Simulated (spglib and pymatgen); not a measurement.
Film: ErPdPb, P-62m (No. 189), a = b = 7.7059 Å, c = 3.8864 Å, α = β = 90.00°, γ = 120.00°.

Substrate: Pt, Fm-3m (No. 225), a = b = c = 3.9432 Å, α = β = γ = 90.00°; face (110).

Question: Find a small coincidence cell for low-index faces of ErPdPb on Pt (110), and its misfit.

Answer: One answer among several that fit: lattice matching after Zur and McGill, cells up to 250 Å², about 3 % in length and 1 % in angle, strain as put on the film; geometry alone, chemistry at the interface ignored.

| film face | film meshes | substrate meshes | area (Å²) | side 1 (Å) | side 2 (Å) | angle (°) | strain 1 (%) | strain 2 (%) |
|---|---|---|---|---|---|---|---|---|
| (001) | 3 | 14 | 153.9 | 7.89 | 19.91 | 78.6 | +2.3 | -2.3 |
| (100) | 4 | 11 | 120.9 | 3.94 | 30.67 | 90.0 | +1.5 | -0.5 |
| (110) | 3 | 14 | 153.9 | 3.94 | 39.04 | 90.0 | +1.5 | -2.5 |
| (101) | 4 | 22 | 241.9 | 7.89 | 30.67 | 90.0 | +2.3 | -0.7 |

Pt: Structure: Materials Project mp-126, relaxed with DFT.

Structure: Materials Project mp-1079880, relaxed with DFT. Worked out with spglib and pymatgen to 0.01 Å.
